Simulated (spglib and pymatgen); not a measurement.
Given:

```
CELL_PARAMETERS angstrom
      4.03957     0.00000     0.00000
      0.00000     4.03957     0.00000
      0.00000     0.00000     7.10550
ATOMIC_POSITIONS crystal
  Tl 0.50000 0.50000 0.00000
  As 0.00000 0.00000 0.50000
  Pd 0.00000 0.00000 0.00000
  Pd 0.00000 0.50000 0.29276
  Pd 0.00000 0.50000 0.70724
  Pd 0.50000 0.00000 0.29276
  Pd 0.50000 0.00000 0.70724
```

**Question.** What is the symmetry of this crystal? Give space group, standard cell and sites.

**Answer.** Tetragonal, point group 4/mmm, Pearson symbol tP7; the primitive cell holds 7 atoms. Sites, in one of the equivalent choices of origin:

Space group P4/mmm (No. 123); a = b = 4.040 Å, c = 7.106 Å, α = β = γ = 90.00°

| atom | site | symmetry | x | y | z |
|---|---|---|---|---|---|
| Tl | 1c | 4/mmm | 0.5000 | 0.5000 | 0.0000 |
| As | 1b | 4/mmm | 0.0000 | 0.0000 | 0.5000 |
| Pd | 1a | 4/mmm | 0.0000 | 0.0000 | 0.0000 |
| Pd | 4i | 2mm. | 0.0000 | 0.5000 | 0.2928 |

The structure is the DFT-relaxed one (GGA, GGA+U or r2SCAN) of Materials Project entry mp-11873. Worked out with spglib and pymatgen to 0.01 Å.
